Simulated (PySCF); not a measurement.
Gas-phase reaction: GaF + 2 Cl2 = GaCl3 + ClF

Energies from PySCF, thermal terms from the rigid-rotor harmonic-oscillator model, ideal gas at 1 bar. † marks an energy on the PBE0/def2-TZVP geometry and frequencies. CCSD(T) freezes the core. All species are closed-shell singlets. Ga: all electrons, no relativistic terms. CCSD(T) isn't extrapolated to the basis-set limit; its ΔH°(298 K) is -319.1 kJ in def2-SVP and -292.2 kJ in def2-TZVPP. The harmonic model lacks anharmonicity and excited electronic states, which grow with temperature; levels with a mode under 35 cm⁻¹ are left out.

ΔH° and ΔS° at 298 K: BLYP/def2-TZVP† -205 kJ, -130 J/K; CCSD(T)/def2-SVP† -319 kJ, -130 J/K; CCSD(T)/def2-TZVPP† -292 kJ, -130 J/K; HF/def2-TZVP† -303 kJ, -130 J/K.

### Question
With the heat capacities included, give log10 K (1 bar) at 800, 1400, 1800, 2000, 2500 K from BLYP/def2-TZVP†, CCSD(T)/def2-SVP†, CCSD(T)/def2-TZVPP†, HF/def2-TZVP†.

### Answer
| T (K) | BLYP/def2-TZVP† | CCSD(T)/def2-SVP† | CCSD(T)/def2-TZVPP† | HF/def2-TZVP† |
|---|---|---|---|---|
| 800 | 6.7 | 14.2 | 12.4 | 13.1 |
| 1400 | 1.2 | 5.4 | 4.4 | 4.8 |
| 1800 | -0.5 | 2.8 | 2.1 | 2.4 |
| 2000 | -1.0 | 1.9 | 1.2 | 1.5 |
| 2500 | -2.0 | 0.4 | -0.2 | 0.0 |
